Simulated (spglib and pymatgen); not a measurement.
Film: CdHgAsBr, Pmma (No. 51), a = 11.0642 Å, b = 4.8049 Å, c = 10.2127 Å, α = β = γ = 90.00°.

Substrate: GaAs, F-43m (No. 216), a = b = c = 5.7502 Å, α = β = γ = 90.00°; face (001).

Problem. How well do low-index faces of CdHgAsBr match GaAs (001)? Give a small common cell within about 3 % in length and 1 % in angle.

Solution. Several could match; the one computed here: lattice matching after Zur and McGill, cells up to 250 Å², about 3 % in length and 1 % in angle, strain as put on the film; geometry alone, chemistry at the interface ignored.

```csv
film face,film meshes,substrate meshes,area (Å²),side 1 (Å),side 2 (Å),angle (°),strain 1 (%),strain 2 (%)
(100),none,–,–,–,–,–,–,–
(010),none,–,–,–,–,–,–,–
(001),none,–,–,–,–,–,–,–
(110),2,15,248.0,12.20,20.33,90.0,+1.1,-0.5
```

GaAs: The structure is the DFT-relaxed one (GGA, GGA+U or r2SCAN) of Materials Project entry mp-2534.

The structure is the DFT-relaxed one (GGA, GGA+U or r2SCAN) of Materials Project entry mp-569454. Analysis: spglib and pymatgen, 0.01 Å.
